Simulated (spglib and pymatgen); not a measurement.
An unreduced description of a crystal follows.

```yaml
crystal:
  lattice:
    - [-4.80196, 1.93633, 4.88494]
    - [2.79466, 1.70593, -4.75806]
    - [-0.76268, -0.28368, -3.92250]
  atoms:
    - { symbol: Ce, position: [0.42764, 0.66627, 0.85762] }
    - { symbol: Pd, position: [0.92764, 0.66627, 0.35762] }
    - { symbol: Rh, position: [0.42764, 0.16627, 0.85762] }
    - { symbol: Rh, position: [0.92764, 0.16627, 0.35762] }
```

Problem. What is the symmetry of this crystal? Give space group, standard cell and sites.

Solution. Tetragonal, point group 4/mmm, Pearson symbol tP4; the primitive cell holds 4 atoms. Sites, in one of the equivalent choices of origin:

Space group P4/mmm (No. 123); a = b = 4.161 Å, c = 4.006 Å, α = β = γ = 90.00°

```
atom  site  symmetry       x       y       z
----  ----  --------  ------  ------  ------
Ce      1a     4/mmm  0.0000  0.0000  0.0000
Pd      1c     4/mmm  0.5000  0.5000  0.0000
Rh      2e      mmm.  0.0000  0.5000  0.5000
```

The structure is the DFT-relaxed one (GGA, GGA+U or r2SCAN) of Materials Project entry mp-1226507. (spglib and pymatgen; tolerance 0.01 Å.)
